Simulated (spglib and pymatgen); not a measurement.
```
CELL_PARAMETERS angstrom
      4.58454     0.00000     0.00000
     -2.29227     3.97033     0.00000
      0.00000     0.00000     5.46756
ATOMIC_POSITIONS crystal
  Ti 0.33333 0.66667 0.72830
  Ti 0.66667 0.33333 0.27170
  Ti 0.00000 0.00000 0.00000
  Al 0.33333 0.66667 0.23351
  Al 0.66667 0.33333 0.76649
  Nb 0.00000 0.00000 0.50000
```

Task: Write the same structure as an XYZ file.

Result: 
```xyz
6
Lattice="4.5845 0.0000 0.0000 -2.2923 3.9703 0.0000 0.0000 0.0000 5.4676" Properties=species:S:1:pos:R:3 pbc="T T T"
Ti     0.0000     2.6469     3.9820
Ti     2.2923     1.3234     1.4855
Ti     0.0000     0.0000     0.0000
Al     0.0000     2.6469     1.2767
Al     2.2923     1.3234     4.1908
Nb     0.0000     0.0000     2.7338
```

Coordinates from mp-1208228 of the Materials Project (computed, not measured). Worked out with spglib and pymatgen to 0.01 Å.
